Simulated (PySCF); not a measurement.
Cartesian coordinates (Å):
```xyz
7

N      1.5157     0.2076    -0.0306
Al     0.0478     0.3493     0.9698
N     -1.5122    -0.1811     0.2911
H      2.4370     0.4787     0.2738
H      1.5502    -0.1463    -0.9757
H     -2.3897    -0.1332     0.7836
H     -1.6488    -0.5750    -0.6286
```
Charge 0, spin multiplicity 2.

### Question
Estimate the highest occupied spin orbital, dipole moment and total energy that PySCF with TPSSh-D3(BJ)/def2-TZVP // B3LYP-D3(BJ)/def2-TZVP returns for this input.

### Answer

```
Item                                  Value
-----------------------------  ------------
highest occupied spin orbital      -4.97 eV
dipole moment                        0.87 D
total energy                   -354.4453 Ha
```
